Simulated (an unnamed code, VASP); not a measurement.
## TiZnSn (TiZnSn in the AlB2 type): VASP beside the unnamed code

Wanted: the spread between two codes on one cell, functional and k mesh. The cell is generated by rule, not measured, and may not be a known phase. The cell is taken from a series of runs on this material, whose earlier steps may have relaxed, scaled, displaced or heated it; both programs get it as it stands.

Method: plane waves, with VASP 6.6.1 beside it; LDA, in the unnamed code.

The structure was built from a prototype and need not be the compound's stable phase.

## (1) Starting point

The structure is hexagonal, space group P-6m2 (No. 187). Conventional cell: a = 4.036 Å, b = 4.036 Å, c = 4.238 Å, α = 90.00°, β = 90.00°, γ = 120.00°. Ti has 6 Sn at 3.15 Å and 6 Zn at 3.15 Å nearest. Nearest to Sn lie 3 Zn at 2.33 Å and 6 Ti at 3.15 Å. Nearest to Zn lie 3 Sn at 2.33 Å and 6 Ti at 3.15 Å. Farther neighbours are not listed.

Coordinates:

```cif
data_structure
_symmetry_space_group_name_H-M 'P 1'
_symmetry_Int_Tables_number 1
_cell_length_a 4.0359
_cell_length_b 4.0359
_cell_length_c 4.2377
_cell_angle_alpha 90.000
_cell_angle_beta 90.000
_cell_angle_gamma 120.000
_cell_volume 59.78
loop_
_atom_site_label
_atom_site_type_symbol
_atom_site_fract_x
_atom_site_fract_y
_atom_site_fract_z
_atom_site_occupancy
Ti1 Ti 0.00000 0.00000 0.00000 1
Sn2 Sn 0.33333 0.66667 0.50000 1
Zn3 Zn 0.66667 0.33333 0.50000 1
```

## (2) the unnamed code: single point, LDA

The unnamed code runs on its default PAW (the set named soft_2) files.

A single point takes one fixed geometry, so differences don't come from the geometry; what else differs is listed under the comparison.

input.yaml

```yaml
crystal:
  lattice:
    - [4.03592, 0.0, 0.0]
    - [-2.01796, 3.49521, 0.0]
    - [0.0, 0.0, 4.23772]
  atoms:
    - { symbol: Ti, position: [0.0, 0.0, 0.0] }
    - { symbol: Sn, position: [0.33333333, 0.66666667, 0.5] }
    - { symbol: Zn, position: [0.66666667, 0.33333333, 0.5] }
kpoints:
  mp_grid: { grid: [6, 6, 4] }
hamiltonian:
  xc: lda
scf:
  occupations: { method: gaussian, width: 0.1 }
output:
  forces: true
  stress: true
  eigenvalues: true
```

Command:

```
$ dft run input.yaml --threads 4 --pin off --max-ram 10240MiB --backend cpu --events-out ev --progress --plain --runs-dir out
```

Numbers of over 12 decimals in the logs are rounded to 6 here.

The program printed:

```text
Engine: dft, aarch64-unknown-linux-gnu
Pseudopotentials: kind: paw
Pseudopotential: Ti, paw, valence charge 12, recommended cutoff 420 eV (normal), Ti.paw
Pseudopotential: Sn, paw, valence charge 14, recommended cutoff 420 eV (normal), Sn.paw
Pseudopotential: Zn, paw, valence charge 12, recommended cutoff 420 eV (normal), Zn.paw
Functional definition: SPW92
  exchange = slater_x
  correlation = pw_c
Crystal: 3 atoms, lattice volume = 59.779 Å³
Basis set: ecut = 420 eV, 1167 PW (Γ)
Bands: 23, of which v1, the nominal top of the filled ones, is band 19 counted from 1 (18 counted from 0)
Symmetry: 12 space group operations
Space group: P-6m2 (ITA 187), of the structure as read, at distance tolerance 3.9e-5 Å
k-points: 21 of 144 (time reversal used)
Non-local potential: Ti, projectors of the file, l = 0: 3, l = 1: 2, l = 2: 3, l = 3: 1
Non-local potential: Sn, projectors of the file, l = 0: 2, l = 1: 2, l = 2: 2, l = 3: 2
Non-local potential: Zn, projectors of the file, l = 0: 2, l = 1: 2, l = 2: 3, l = 3: 1
PAW form: soft (Blöchl's): semilocal exchange-correlation on the pseudo side does not see the compensation charge
PAW frozen core: Ti, regenerated for the run's functional, and the local potential with it (the file was generated under x = pbe(κ = 0.804, μ = 0.219515), c = pbe(β = 0.066725))
PAW frozen core: Sn, regenerated for the run's functional, and the local potential with it (the file was generated under x = pbe(κ = 0.804, μ = 0.219515), c = pbe(β = 0.066725))
PAW frozen core: Zn, regenerated for the run's functional, and the local potential with it (the file was generated under x = pbe(κ = 0.804, μ = 0.219515), c = pbe(β = 0.066725))
PAW one-centre angular grid: Ti, 590 points (default); XC on 64 Gauss nodes
PAW one-centre angular grid: Sn, 590 points (default); XC on 64 Gauss nodes
PAW one-centre angular grid: Zn, 590 points (default); XC on 64 Gauss nodes
Initial density: superposition of atomic densities (neutral atoms: chi_scale 0, normalization atom), corrected by the library's trained network
Initial wavefunctions: pseudopotential atomic-orbital guess
Functional: x = slater, c = lda
SCF iter   1: F=—  HF=-11575.097393 eV  |F-HF|=—  |Δ(HF+E_count)|=         —  Δρ=1.27e-2  dr2=1.33e-1  ethr=1.77e-3  ⟨swp⟩=5.7  Hψ=2292  notcnv=0
preconditioner: auto → Resta (q_TF=auto, 2.530 Å⁻¹)  ε∞=5.5  [insulator: Δε(μ)=0.114 eV  Ē_g=12.370 eV  σ=0.100 eV  W_gap=0.55  n_scr=20 (ndim 8)  ℏωp=26.3 eV  f_vac=0.000  D(μ)=1.56/eV (n_scr^D=8)  ε∞_Penn≈5.5]
SCF iter   2: F=—  HF=-11575.076781 eV  |F-HF|=—  |Δ(HF+E_count)|=   2.06e-2  Δρ=4.55e-3  dr2=1.85e-2  ethr=3.49e-4  ⟨swp⟩=2.0  Hψ=726  notcnv=0
preconditioner: auto → Kerker (q_TF=auto, 2.530 Å⁻¹)  [metal: Δε(μ)=0.093 eV  Ē_g=12.276 eV  σ=0.100 eV  W_gap=0.47  n_scr=20 (ndim 8)  ℏωp=26.3 eV  f_vac=0.000  D(μ)=1.74/eV (n_scr^D=8)]
SCF iter   3: F=—  HF=-11575.073688 eV  |F-HF|=—  |Δ(HF+E_count)|=   3.09e-3  Δρ=1.01e-3  dr2=5.86e-4  ethr=4.86e-5  ⟨swp⟩=2.0  Hψ=526  notcnv=0
SCF iter   4: F=—  HF=-11575.073639 eV  |F-HF|=—  |Δ(HF+E_count)|=   4.92e-5  Δρ=5.90e-4  dr2=1.75e-4  ethr=1.54e-6  ⟨swp⟩=2.0  Hψ=693  notcnv=0
SCF iter   5: F=—  HF=-11575.073542 eV  |F-HF|=—  |Δ(HF+E_count)|=   9.68e-5  Δρ=2.02e-4  dr2=2.18e-5  ethr=4.60e-7  ⟨swp⟩=2.0  Hψ=667  notcnv=0
SCF iter   6: F=—  HF=-11575.073542 eV  |F-HF|=—  |Δ(HF+E_count)|=   6.70e-8  Δρ=4.46e-5  dr2=2.05e-6  ethr=5.74e-8  ⟨swp⟩=2.0  Hψ=688  notcnv=0
SCF iter   7: F=—  HF=-11575.073541 eV  |F-HF|=—  |Δ(HF+E_count)|=   4.59e-7  Δρ=1.54e-5  dr2=2.02e-7  ethr=5.40e-9  ⟨swp⟩=2.0  Hψ=562  notcnv=0
SCF iter   8: F=-11575.073541 eV  HF=-11575.073541 eV  |F-HF|=1.31e-8  |Δ(HF+E_count)|=   1.73e-8  Δρ=5.29e-6  dr2=2.12e-8  ethr=2.63e-10  ⟨swp⟩=4.8  Hψ=1760  notcnv=0
SCF 1 converged in 8 iterations: F = -11575.073541 eV  dr2 = 2.12e-8
  greatest PAW one-centre occupation: 0.999 electrons in one spin orbital (limit 2), on the Ti atom at site 0 (counted from 0), in its partial waves of l = 0
SCF converged after 8 iterations
Free energy (F): -11575.073541 eV
Harris-Foulkes:  -11575.073541 eV  (|F-HF|=1.31e-8)
Internal energy: -11575.064456 eV  (E = F + TS)
E sigma→0 (E₀):  -11575.068998 eV
Entropy (-TS):   -0.009086 eV (-3.029 meV/atom)
Fermi energy:    11.429043 eV
--- Per-component energies (eV) ---
  E_band       = -216.620875
  E_kinetic    = 592.661947
  E_local      = -3509.146645  (includes V_loc(G=0)·N_el)
  E_nonlocal   = 598.418352
  E_hartree    = 1648.182675
  E_xc         = -612.148113
  E_vxc        = -274.932726  (∫ρ·V_xc dr)
  E_paw        = -6747.483629  (= ΣΔE_a)
  E_vpaw       = -919.984732  (= ΣTr[D̂ρ^β])
  E_aug_tail   = -0.000274  (compensation charges beyond the density's cutoff)
  E_ewald      = -3547.856758
  E_core_change = 2.307990  (= ΣΔE_core)
  E_smearing   = -0.009086  (= −TS)
  E_closure    = -0.000000  (closes the sum)
  Σ components = -11575.073541   (vs F -11575.073541, Δ=0.00e0)
--- Forces (eV/Å), atoms counted from 1 ---
  atom   1  Ti    -0.00000000    -0.00000000     0.00000000
  atom   2  Sn     0.00000000    -0.00000000     0.00000000
  atom   3  Zn     0.00000000     0.00000000     0.00000000
  max |Σ_I F_I| component: 6.48e-17 eV/Å
--- Stress (GPa, compression-positive) ---
        8.624791      -0.000000       0.000000
        0.000000       8.624791       0.000000
        0.000000       0.000000     -20.547936
  P = ⅓ Tr σ = -1.0995 GPa (-10.995 kbar)
--- Band table (eV; the first three rows and the last of 21) ---
  k-point 0: bands = [... 15 lower, 9.8767, 10.5012, 10.5593, 10.5593, 11.8578, 11.8578, 14.1415, 14.1415]
  k-point 1: bands = [... 15 lower, 7.5362, 10.9303, 10.9303, 11.4558, 11.5511, 11.5511, 13.6507, 13.6507]
  k-point 2: bands = [... 15 lower, 6.0910, 11.2823, 11.2823, 11.5699, 11.5699, 11.8542, 12.8876, 12.8876]
  k-point 20: bands = [... 15 lower, 5.7704, 7.5436, 9.0601, 10.0610, 12.1205, 12.6265, 12.8525, 12.8892]
```

It took 1 s on 4 threads of Arm Neoverse V1, shared host; peak memory 0.38 GiB.

The run ends at a pressure of -1.10 GPa.

## (3) VASP: single point, LDA

The same cell, functional (in two slightly different forms), mesh and smearing now go to VASP, with its own data sets.

Lines of VASP's logs that name or quote its potential files are left out.

INCAR

```
SYSTEM = TiZnSn
PREC = Accurate
ENCUT = 500
EDIFF = 1E-06
NELM = 120
ISMEAR = 0
SIGMA = 0.1
LREAL = .FALSE.
ALGO = Normal
GGA = PW92
NBANDS = 25
LASPH = .TRUE.
LORBIT = 11
LWAVE = .FALSE.
LCHARG = .FALSE.
ISIF = 2
GGA_COMPAT = .FALSE.
```

POSCAR

```
TiZnSn
1.0
    4.0359200000      0.0000000000      0.0000000000
   -2.0179600000      3.4952100000      0.0000000000
    0.0000000000      0.0000000000      4.2377200000
Ti Sn Zn
1 1 1
Direct
    0.0000000000      0.0000000000      0.0000000000
    0.3333333333      0.6666666667      0.5000000000
    0.6666666667      0.3333333333      0.5000000000
```

KPOINTS

```
Automatic mesh
0
Gamma
6 6 4
0 0 0
```

Potentials, in the order of the species: Ti_sv, Sn_d and Zn (LDA family, release 64).

Command:

```
$ mpirun -np 1 vasp_std
```

The program printed:

```text
[banner, memory and clock lines left out]
running    1 mpi-ranks, on    1 nodes
 distrk:  each k-point on    1 cores,    1 groups
 distr:  one band on    1 cores,    1 groups

 POSCAR found type information on POSCAR TiSnZn
 POSCAR found :  3 types and       3 ions
|                                                                             |
|               ----> ADVICE to this user running VASP <----                  |
|                                                                             |
|     You enforced a specific xc type in the INCAR file but a different       |
|     [... a line on the potential file left out ...]
|     I HOPE YOU KNOW WHAT YOU ARE DOING!                                     |
|                                                                             |

 LDA part: xc-table for (Slater(with rela. corr.)+PW92), standard interpolation
 POSCAR, INCAR and KPOINTS ok, starting setup
 FFT: planning ... GRIDC
 FFT: planning ... GRID_SOFT
 FFT: planning ... GRID
 WAVECAR not read
 entering main loop
       N       E                     dE             d eps       ncg     rms          rms(c)
DAV:   1     0.315729748241E+03    0.31573E+03   -0.19291E+04  1058   0.222E+03
DAV:   2     0.148753456367E+02   -0.30085E+03   -0.29721E+03  1058   0.485E+02
DAV:   3    -0.151844556756E+02   -0.30060E+02   -0.29856E+02  1371   0.154E+02
DAV:   4    -0.164452162146E+02   -0.12608E+01   -0.12559E+01  1533   0.278E+01
DAV:   5    -0.164817164673E+02   -0.36500E-01   -0.36486E-01  1375   0.412E+00    0.110E+01
DAV:   6    -0.147465561226E+02    0.17352E+01   -0.32366E+01  1292   0.314E+01    0.708E+00
DAV:   7    -0.140131500600E+02    0.73341E+00   -0.13436E+01  1232   0.196E+01    0.377E+00
DAV:   8    -0.138836596793E+02    0.12949E+00   -0.82916E-01  1186   0.675E+00    0.103E+00
DAV:   9    -0.138792959898E+02    0.43637E-02   -0.80536E-02  1451   0.179E+00    0.537E-01
DAV:  10    -0.138742556207E+02    0.50404E-02   -0.37432E-02  1254   0.108E+00    0.798E-02
DAV:  11    -0.138743388395E+02   -0.83219E-04   -0.11340E-03  1354   0.305E-01    0.412E-02
DAV:  12    -0.138743235175E+02    0.15322E-04   -0.76568E-05  1443   0.754E-02    0.129E-02
DAV:  13    -0.138743221696E+02    0.13479E-05   -0.18463E-05  1560   0.286E-02    0.303E-03
DAV:  14    -0.138743221661E+02    0.35125E-08   -0.69042E-07   749   0.761E-03
   1 F= -.13874322E+02 E0= -.13869748E+02  d E =-.914905E-02
```

Parts of OUTCAR (step 3):

```text
ion  position               nearest neighbor table
   1  0.000  0.000  0.000-   2 3.15   2 3.15   2 3.15   2 3.15   2 3.15   2 3.15
   2  0.333  0.667  0.500-   3 2.33   3 2.33   3 2.33   1 3.15   1 3.15   1 3.15   1 3.15   1 3.15
                             1 3.15
   3  0.667  0.333  0.500-   2 2.33   2 2.33   2 2.33

  LATTYP: Found a hexagonal cell.
 ALAT       =     4.0359200000
 C/A-ratio  =     1.0500009911

 Subroutine GETGRP returns: Found 12 space group operations
 (whereof 12 operations were pure point group operations)

The static configuration has the point symmetry D_3h.

 Found     21 irreducible k-points:

   k-points           NKPTS =     21   k-points in BZ     NKDIM =     21   number of bands    NBANDS=     25

   dimension x,y,z NGX =    30 NGY =   30 NGZ =   32
   dimension x,y,z NGXF=    60 NGYF=   60 NGZF=   64

   ENCUT  =  500.0 eV  36.75 Ry    6.06 a.u.   7.36  7.36  7.73*2*pi/ulx,y,z

   NELECT =      38.0000    total number of electrons

 k-points in reciprocal lattice and weights: Automatic mesh
   0.00000000  0.00000000  0.00000000       0.007
   0.16666667  0.00000000  0.00000000       0.042
   0.33333333  0.00000000  0.00000000       0.042
   0.50000000 -0.00000000  0.00000000       0.021
   0.16666667  0.16666667  0.00000000       0.042
   0.33333333  0.16666667  0.00000000       0.083
   0.33333333  0.33333333  0.00000000       0.014
   0.00000000  0.00000000  0.25000000       0.014
   0.16666667  0.00000000  0.25000000       0.083
[...]
0.33333333  0.16666667  0.50000000       0.083
   0.33333333  0.33333333  0.50000000       0.014

 average (electrostatic) potential at core
       1 -74.8600       2 -99.8891       3 -34.6660

 E-fermi :   6.8292

 k-point     1 :       0.0000    0.0000    0.0000
  band No.  band energies     occupation
    ...
     15      -1.1636      2.00000
     16       5.2818      2.00000
     17       5.9022      2.00000
     18       5.9613      2.00000
     19       5.9613      2.00000
     20       7.2575      0.00000
     21       7.2575      0.00000
     22       9.5446      0.00000
     23       9.5446      0.00000
     24       9.6036      0.00000
    ...

 k-point     2 :       0.1667    0.0000    0.0000
  band No.  band energies     occupation
    ...
     15      -1.1473      2.00000
     16       4.6355      2.00000
     17       5.2628      2.00000
     18       5.8584      2.00000
     19       6.0094      2.00000
     20       7.2345      0.00000
     21       7.7246      0.00000
     22       7.9851      0.00000
     23       8.4057      0.00000
     24       9.5676      0.00000
    ...

 k-point     3 :       0.3333    0.0000    0.0000
  band No.  band energies     occupation
    ...
     15      -1.0832      2.00000
     16       2.0971      2.00000
     17       5.3233      2.00000
     18       5.4512      2.00000
     19       5.9790      2.00000
     20       7.1893      0.00000
     21       7.6684      0.00000
     22       7.7592      0.00000
     23       8.8098      0.00000
     24       9.5400      0.00000
    ...

  Total        3.3815401      3.3815416     -7.6432829      0.0000000      0.0000000      0.0000000
  in kB       90.6310578     90.6310968   -204.8530511      0.0000000      0.0000000      0.0000000
  external PRESSURE =      -7.8636322 kB  Pullay stress =       0.0000000 kB

  energy-cutoff  :      500.00
  volume of cell :       59.78
      direct lattice vectors                 reciprocal lattice vectors
     4.035920000  0.000000000  0.000000000     0.247774981  0.143052921  0.000000000
    -2.017960000  3.495210000  0.000000000     0.000000000  0.286105842  0.000000000
     0.000000000  0.000000000  4.237720000     0.000000000  0.000000000  0.235975949

 POSITION                                       TOTAL-FORCE (eV/Angst)
 -----------------------------------------------------------------------------------
      0.00000      0.00000      0.00000        -0.000000      0.000000      0.000000
     -0.00000      2.33014      2.11886        -0.000000     -0.000000      0.000000
      2.01796      1.16507      2.11886         0.000000     -0.000000      0.000000
 -----------------------------------------------------------------------------------
    total drift:                                0.000004     -0.000018     -0.000000

  FREE ENERGIE OF THE ION-ELECTRON SYSTEM (eV)
  ---------------------------------------------------
  free  energy   TOTEN  =       -13.8743221661 eV

  energy  without entropy=      -13.8651731194  energy(sigma->0) =      -13.86974764

 total charge
# of ion       s       p       d       tot
------------------------------------------
    1        2.110   6.027   1.897  10.033
    2        1.143   1.514  10.030  12.688
    3        0.669   0.701   9.732  11.102
--------------------------------------------------
tot          3.923   8.242  21.659  33.823

[... 3 further parts left out ...]
```

The run ends at a pressure of -0.79 GPa.

## (4) Side by side

Known differences besides the potentials themselves: the cutoff is 420 eV in the unnamed code and 500 eV in VASP; VASP's log shows a relativistic correction to its local exchange, the unnamed code's none. Total energies have different zeros and are not compared.

Compared:

```
      quantity  unnamed  VASP  difference
pressure (GPa)   -1.10  -0.79       -0.31
```

## (5) Outcome

```json
{
  "difference in pressure (single point, LDA)": "-0.31 GPa"
}
```

**Reading.** The difference in pressure is -0.31 GPa (single point, LDA), within the 1 GPa picked in this series as the mark of a large difference. How closely two codes agree says nothing of how well the functional describes the real material.

[Lines on the potential files, build, host, timing and source positions are cut from VASP's logs without a mark.]

[Logs are printed without paths, hosts, clocks, repeated set-up lines and the standing remarks that a program may print on its own settings, such as how far it seeks lower states.]

[Hosts, paths, dates, database ids (printed as entryN), source tags and the programs' standing remarks are cut or masked in the printed files.]

[VASP runs that did not converge can be left out without a line of their own.]
